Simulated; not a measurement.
Job for the program: R-B97M-V/def2-TZVPPD on C2H6 (SMILES CC) with ghost functions. Files ending in .json are basis or fitting sets from the Basis Set Exchange.

Input for the program:
```yaml
crystal:
  periodic: [false, false, false]
  atoms:
    - {symbol: C, position_ang: [0.63546510, 0.24105810, 4.40212920]}
    - {symbol: C, position_ang: [-0.75839109, -0.35983900, 4.55785153]}
    - {symbol: H, position_ang: [1.11272750, 0.39614914, 5.37175237]}
    - {symbol: H, position_ang: [0.59522065, 1.20788600, 3.89650618]}
    - {symbol: H, position_ang: [1.28725805, -0.41128244, 3.81730438]}
    - {symbol: H, position_ang: [-0.71878022, -1.33159085, 5.05408889]}
    - {symbol: H, position_ang: [-1.23942421, -0.50106650, 3.58833360]}
    - {symbol: H, position_ang: [-1.40437696, 0.28867614, 5.15282116]}
basis:
  gaussian:
    orbitals: def2-TZVPPD.json
    ghost_atoms:
      - {symbol: P, position_ang: [0.13237967, 0.29905406, 0.72384090]}
      - {symbol: H, position_ang: [0.40506531, -0.00991112, -0.63407021]}
      - {symbol: H, position_ang: [1.44015577, 0.79083580, 0.96529953]}
      - {symbol: H, position_ang: [0.44821346, -1.00758304, 1.17497354]}
hamiltonian:
  xc: {name: B97M-V}
scf: {lower_state_search: off}
```

The head of its log:

```
WARN dft: RAYON_NUM_THREADS=1 ignored (pool sized by the plan → 1); use --threads N
Functional definition: B97M-V
these checks for a lower state are left out or cut short: stability, starts, cluster_reference, orbital_swaps, neighbouring_geometries, increment
integrals: 0.18 GiB planned
1169 factors; their error is unknown
mean field: 1.49 GiB planned
mean field evaluation 1: about -2165.1751 eV, gradient 5.7e1 eV
mean field evaluation 2: about -2157.3361 eV, gradient 7.6e1 eV
```

**Question.** Predict the final total energy.

**Answer.** -79.8567 hartree.
